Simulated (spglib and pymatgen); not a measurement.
CoH2SeO4: a form to analyse

Space group P2₁/c (No. 14); a = 5.732 Å, b = 4.858 Å, c = 14.024 Å, α = γ = 90.00°, β = 102.96°

```
atom  site  symmetry       x       y       z
----  ----  --------  ------  ------  ------
Co      4e         1  0.2395  0.1808  0.2335
H       4e         1  0.2894  0.7329  0.1321
H       4e         1  0.0169  0.8123  0.1166
Se      4e         1  0.6687  0.2645  0.1068
O       4e         1  0.1768  0.8894  0.1178
O       4e         1  0.4804  0.4115  0.1780
O       4e         1  0.3064  0.4254  0.3642
O       4e         1  0.0683  0.9104  0.3222
```

**Question.** List the spots of the zero-order Laue zone for the beam along [211].

**Answer.** one of each Friedel pair, out to 0.66 1/Å (kinematic intensities, thin crystal, no double diffraction; above 0.5 % of the strongest):

| hkl | g (1/Å) | d (Å) | I (%) |
|---|---|---|---|
| 1 0 -2 | 0.204 | 4.897 | 100 |
| 0 1 -1 | 0.218 | 4.578 | 1.7 |
| 1 -1 -1 | 0.272 | 3.679 | 33 |
| 1 1 -3 | 0.324 | 3.087 | 10.0 |
| 2 0 -4 | 0.408 | 2.448 | 35 |
| 2 -1 -3 | 0.428 | 2.335 | 60 |
| 0 2 -2 | 0.437 | 2.289 | 0.7 |
| 1 -2 0 | 0.449 | 2.228 | 7.9 |
| 2 1 -5 | 0.496 | 2.018 | 36 |
| 1 2 -4 | 0.513 | 1.948 | 5.4 |
| 2 -2 -2 | 0.544 | 1.839 | 76 |
| 3 0 -6 | 0.613 | 1.632 | 47 |
| 3 -1 -5 | 0.614 | 1.630 | 2.2 |
| 2 2 -6 | 0.648 | 1.543 | 1.6 |
| 1 -3 1 | 0.652 | 1.535 | 25 |
| 0 3 -3 | 0.655 | 1.526 | 0.6 |

The structure is the DFT-relaxed one (GGA, GGA+U or r2SCAN) of Materials Project entry mp-757297. Worked out with spglib and pymatgen to 0.01 Å.
